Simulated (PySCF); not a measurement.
Gas-phase reaction: 2 HCOOH + C3H4 (allene) = 2 CO2 + C3H8

Computed with PySCF and rigid-rotor harmonic-oscillator thermochemistry at 1 bar. The comparison is the NASA 1993 polynomial table, which mixes measured and estimated data. † marks an energy on the PBE0/def2-TZVP geometry and frequencies. MP2 freezes the core. All species are closed-shell singlets. MP2 isn't extrapolated to the basis-set limit.

PBE0/def2-SVP† gives ΔH°(298 K) = -345.6 kJ.

What does MP2/def2-SVP† give, and where does the table lie?

MP2/def2-SVP†: -406.0 kJ. Table: -325.5 kJ.
